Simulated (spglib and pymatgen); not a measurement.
A powder of ErAgPb is hexagonal.

Simulated powder pattern, Mo Kα, λ = 0.71073 Å (kinematic, ideal powder, no thermal factors, no anomalous dispersion; the 18 strongest lines at most, above 1 %, up to 2θ = 45°):

```tsv
2θ (°)	I/Imax (%)
10.94	14
14.23	54
15.58	100
16.74	25
18.19	30
19.01	25
19.07	29
21.98	12
24.67	13
24.82	17
26.43	20
28.68	11
29.22	11
29.26	26
30.31	16
34.63	12
39.43	9.9
44.46	9.8
```

Task: Index the lines and give the lattice centring and cell parameters.

Result: Centring P, a = 7.4561 Å, b = 7.4561 Å, c = 4.4957 Å, α = 90.00°, β = 90.00°, γ = 120.00°. Lines: 10.94° (1 1 -2 0), 14.23° (1 1 -2 1), 15.58° (2 0 -2 1), 16.74° (2 1 -3 0), 18.19° (0002), 19.01° (3 0 -3 0), 19.07° (2 1 -3 1), 21.98° (2 2 -4 0), 24.67° (3 1 -4 1), 24.82° (2 1 -3 2), 26.43° (3 0 -3 2), 28.68° (2 2 -4 2), 29.22° (4 1 -5 0), 29.26° (3 2 -5 1), 30.31° (2 0 -2 3), 34.63° (4 1 -5 2), 39.43° (3 2 -5 3), 44.46° (5 2 -7 2). The structure behind the pattern has space group P-62m (No. 189); the lines alone need not fix it.

Coordinates from mp-16745 of the Materials Project (computed, not measured). Analysis: spglib and pymatgen, 0.01 Å.
